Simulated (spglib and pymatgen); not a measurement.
# LuSnIr in P-62m

Space group P-62m (No. 189); a = b = 7.474 Å, c = 3.750 Å, α = β = 90.00°, γ = 120.00°

```
atom  site  symmetry       x       y       z
----  ----  --------  ------  ------  ------
Lu      3g       m2m  0.5975  0.5975  0.5000
Sn      3f       m2m  0.2659  0.2659  0.0000
Ir      2c      -6..  0.3333  0.6667  0.0000
Ir      1b      -62m  0.0000  0.0000  0.5000
```

In a 2×2×2 supercell of the conventional cell, repeated periodically, the Ir atom at (0.0000, 0.0000, 0.5000) of the first cell is removed; no atom relaxes.

Q: What space group results, and how do the sites split?

A: Hexagonal, point group -6m2 (order 12, from 12), Pearson symbol hP71. Sites in one of the equivalent settings:

Space group P-62m (No. 189); a = b = 14.947 Å, c = 7.499 Å, α = β = 90.00°, γ = 120.00°

```csv
atom,site,symmetry,x,y,z
Lu,3f,m2m,0.0000,0.2013,0.0000
Lu,3g,m2m,0.7987,0.7987,0.5000
Lu,3f,m2m,0.2987,0.2987,0.0000
Lu,3g,m2m,0.2987,0.2987,0.5000
Lu,6j,m..,0.2013,0.5000,0.0000
Lu,6k,m..,0.2013,0.5000,0.5000
Sn,6i,..m,0.6329,0.6329,0.2500
Sn,6i,..m,0.1329,0.1329,0.2500
Sn,12l,1,0.1329,0.6329,0.2500
Ir,12l,1,0.1667,0.3333,0.2500
Ir,4h,3..,0.3333,0.6667,0.2500
Ir,1b,-62m,0.0000,0.0000,0.5000
Ir,3f,m2m,0.0000,0.5000,0.0000
Ir,3g,m2m,0.5000,0.5000,0.5000
```

The structure is the DFT-relaxed one (GGA, GGA+U or r2SCAN) of Materials Project entry mp-1079958. Analysis: spglib and pymatgen, 0.01 Å.
